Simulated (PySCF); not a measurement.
Gas-phase reaction: HBO2 + C4H10 (isobutane) → B(CH3)3 + HCOOH

Energies from PySCF, thermal terms from the rigid-rotor harmonic-oscillator model, ideal gas at 1 bar. † marks an energy on the PBE0/def2-TZVP geometry and frequencies; other levels use their own. 6-31G* has spherical d functions here. All species are closed-shell singlets. B3LYP is the form with VWN-RPA correlation. Methyl groups turn as free rotors in B(CH3)3. The harmonic model lacks anharmonicity and excited electronic states, which grow with temperature; levels with a mode under 35 cm⁻¹ are left out. Internal rotation in C4H10 (isobutane), HCOOH is treated as a harmonic vibration of one conformer, which makes the entropy rough.

```csv
level,"ΔE electronic, kJ","ΔH°(298 K), kJ","ΔS°(298 K), J/K","ΔG°(1000 K), kJ"
B3LYP/def2-TZVP†,184,169,30,142
BLYP/def2-TZVP†,178,163,30,136
HF/6-31G*,188,174,32,145
M06-2X/def2-TZVP†,200,186,30,158
PBE/def2-SVP,177,162,30,135
PBE/def2-TZVP†,172,157,30,129
PBE0/def2-TZVP,178,164,30,136
```
ΔH° is lowest at PBE/def2-TZVP† and highest at M06-2X/def2-TZVP†. No reference value is set beside these.
